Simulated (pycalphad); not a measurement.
An equivalent pycalphad script:

```python
from pycalphad import Database, equilibrium, calculate, variables as v
import numpy as np
db = Database('COST507.tdb')
comps = ['ZR', 'AL', 'VA']
phases = ['AL2ZR', 'AL2ZR3', 'AL3ZR', 'AL3ZR2', 'AL3ZR5', 'AL4ZR5', 'ALZR', 'ALZR2', 'ALZR3', 'BCC_A2', 'FCC_A1', 'HCP_A3', 'LIQUID', 'OMEGA']
eq = equilibrium(db, comps, phases, {v.X('AL'): 0.487, v.T: np.arange(2350, 499, -100), v.P: 101325, v.N: 1}, output=['HM', 'SM'])
```

All values are pycalphad results on the COST 507 light-alloy database (1999) (1 atm), not direct measurements. These are 1990s assessments: newer ones move some temperatures and phases. Amounts are mole fractions of atoms. Kinetics are ignored, which matters at the lower temperatures.

Results at three of the temperatures:

```
T = 1950.00 K, P = 101325 Pa, N = 1 mol of atoms
G = -155428 J/mol, H = 36570 J/mol, S = 98.46 J/(mol K)  (SER reference)
chemical potentials (J/mol): Zr -160205, Al -150396
phase             fraction      x(Zr)      x(Al)
LIQUID              1.0000     0.5130     0.4870
```

```
T = 1150.00 K, P = 101325 Pa, N = 1 mol of atoms
G = -92737 J/mol, H = -18170 J/mol, S = 64.84 J/(mol K)  (SER reference)
chemical potentials (J/mol): Zr -84358, Al -101565
phase             fraction      x(Zr)      x(Al)
ALZR                0.7660     0.5000     0.5000
AL4ZR5              0.2340     0.5556     0.4444
```

```
T = 550.00 K, P = 101325 Pa, N = 1 mol of atoms
G = -60055 J/mol, H = -36941 J/mol, S = 42.02 J/(mol K)  (SER reference)
chemical potentials (J/mol): Zr -39916, Al -81269
phase             fraction      x(Zr)      x(Al)
ALZR                0.7660     0.5000     0.5000
AL4ZR5              0.2340     0.5556     0.4444
```

Changes of the phase set, refined by bisection:

| T (K) | phases above | phases below |
|---|---|---|
| 1784.5 | liquid | AL3ZR2 + liquid |
| 1765.4 | AL3ZR2 + liquid | AL3ZR2 + AL4ZR5 |
| 1529.4 | AL3ZR2 + AL4ZR5 | AL4ZR5 + ALZR |

Database names, with the compositions (at.%) that they take in these runs: AL4ZR5: Zr 56 Al 44; AL3ZR2: Al 60 Zr 40; ALZR: Zr 50 Al 50.
